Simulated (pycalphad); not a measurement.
Computed with pycalphad from the COST 507 light-alloy database (1999), at 1 atm. The database dates from 1999; later assessments differ in places, in temperatures and in the compounds included.

Molar enthalpy of Zn-29.46Sn (wt.%) in equilibrium (SER reference):

```
T (°C)  H (kJ/mol)               phases
------  ----------  -------------------
577          25.43               liquid
552          24.70               liquid
527          23.96               liquid
502          23.22               liquid
477          22.48               liquid
452          21.75               liquid
427          21.01               liquid
402          20.27               liquid
377          19.55               liquid
352          13.85    hcp (Zn) + liquid
327          11.93    hcp (Zn) + liquid
302          10.57    hcp (Zn) + liquid
277           9.43    hcp (Zn) + liquid
252           8.40    hcp (Zn) + liquid
227           7.45    hcp (Zn) + liquid
202           6.56    hcp (Zn) + liquid
177           4.04  hcp (Zn) + bct (Sn)
152           3.36  hcp (Zn) + bct (Sn)
127           2.68  hcp (Zn) + bct (Sn)
102           2.01  hcp (Zn) + bct (Sn)
77            1.35  hcp (Zn) + bct (Sn)
52            0.70  hcp (Zn) + bct (Sn)
27            0.05  hcp (Zn) + bct (Sn)
```

Cooling from 377 °C to 177 °C, across the freezing range, releases 15.5 kJ/mol, or 206 J/g. The slope is 29 J/(mol K) in the liquid and 27 J/(mol K) just below the solidus, where it includes any heat of precipitation. Liquidus 373 °C, solidus 199 °C. Changes were sought between steps of 25 K, so a narrower field can be missed.
